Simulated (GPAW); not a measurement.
Consider zinc-blende (ZnSe)1-x(BeSe)x, x = 0.75.

```cif
data_structure
_symmetry_space_group_name_H-M 'P 1'
_symmetry_Int_Tables_number 1
_cell_length_a 7.4547
_cell_length_b 7.4547
_cell_length_c 7.4547
_cell_angle_alpha 60.000
_cell_angle_beta 60.000
_cell_angle_gamma 60.000
_cell_volume 292.93
loop_
_atom_site_label
_atom_site_type_symbol
_atom_site_fract_x
_atom_site_fract_y
_atom_site_fract_z
_atom_site_occupancy
Be1 Be 0.00224 0.99888 0.00024 1
Se2 Se 0.13024 0.13100 0.10913 1
Zn3 Zn 0.99831 0.99858 0.50177 1
Se4 Se 0.13115 0.12896 0.63101 1
Be5 Be 0.99913 0.50042 0.99904 1
Se6 Se 0.10862 0.62971 0.12982 1
Be7 Be 0.00013 0.49819 0.49881 1
Se8 Se 0.13018 0.60651 0.63002 1
Be9 Be 0.49934 0.00094 0.00009 1
Se10 Se 0.63268 0.10641 0.13055 1
Be11 Be 0.50024 0.99887 0.49957 1
Se12 Se 0.60634 0.13076 0.63097 1
Zn13 Zn 0.50110 0.49834 0.00041 1
Se14 Se 0.63003 0.63158 0.13054 1
Be15 Be 0.49943 0.50000 0.49972 1
Se16 Se 0.63089 0.62950 0.60785 1
```

Absorber: atom 2, with 3 Be at 2.25 Å and 1 Zn at 2.39 Å (distorted tetrahedral). Method: GPAW, LDA, excited-electron core hole (neutral cell), 16-atom cell with 7.5 Å between holes, 4×4×4 k points, dipole transitions, Gaussian full width 2.33 eV up to 4 eV, rising linearly to 3.5 eV at 25 eV.

Predict the near-edge structure at the Se K edge.

Main maxima up to 26 eV above the zero (height): 4.0 eV (1.67) and 19.0 eV (0.78). A K edge sees empty p states on the absorber. 

The Se K spectrum (energy from the bottom of the conduction band, which holds the excited electron; intensity scaled to a mean of 1 over the first 20 eV):

```
E (eV)  intensity
  -2.0       0.00
  -1.5       0.01
  -1.0       0.03
  -0.5       0.08
   0.0       0.17
   0.5       0.34
   1.0       0.57
   1.5       0.82
   2.0       1.08
   2.5       1.30
   3.0       1.49
   3.5       1.63
   4.0       1.67
   4.5       1.61
   5.0       1.52
   5.5       1.44
   6.0       1.43
   6.5       1.43
   7.0       1.40
   7.5       1.33
   8.0       1.25
   8.5       1.18
   9.0       1.13
   9.5       1.06
  10.0       0.98
  10.5       0.91
  11.0       0.86
  11.5       0.84
  12.0       0.83
  12.5       0.82
  13.0       0.80
  13.5       0.77
  14.0       0.74
  14.5       0.71
  15.0       0.70
  15.5       0.70
  16.0       0.70
  16.5       0.72
  17.0       0.74
  17.5       0.75
  18.0       0.77
  18.5       0.78
  19.0       0.78
  19.5       0.78
  20.0       0.77
  20.5       0.75
  21.0       0.74
  21.5       0.73
  22.0       0.73
  22.5       0.74
  23.0       0.75
  23.5       0.77
  24.0       0.77
  24.5       0.77
  25.0       0.77
  25.5       0.76
  26.0       0.76
  26.5       0.76
```

The script folds with a Gaussian, whereas the core hole's own line is a Lorentzian, so the onset is too steep and the first peak too high. Lifetime broadening is put in by hand, and intensities beyond about 20 eV depend on it and on the partial waves; weight that the partial waves miss at high energy is lost.

Measured cost of this study's runs, whether or not they are used above (GPAW, LDA, Be3ZnSe4, 16 atoms, cutoff 400 eV), all on 4 MPI ranks of Arm Neoverse V1, shared host:

| run | k-mesh | spectrum's k-mesh | empty bands | core hole | wall time |
| --- | --- | --- | --- | --- | --- |
| SCF | 4×4×4 | – | – | – | 89 s |
| core-level spectrum | 3×3×3 | 4×4×4 | 151 | XCH | 4.2 min |

[Banner, clock and machine lines of the logs are left out without a mark of their own.]

[Logs are printed without paths, hosts, clocks, repeated set-up lines and the standing remarks that a program may print on its own settings, such as how far it seeks lower states.]

[Hosts, paths, dates, database ids (printed as entryN), source tags and the programs' standing remarks are cut or masked in the printed files.]

[Lists of maxima count a maximum above −3 eV only where it reaches 4 % of the highest in the window and stands out from its surroundings by 2 % of it (1.5 % where it reaches 55 %); shoulders and weaker maxima are passed over, and of the rest the first, up to two pre-edge ones and the few strongest are named.]
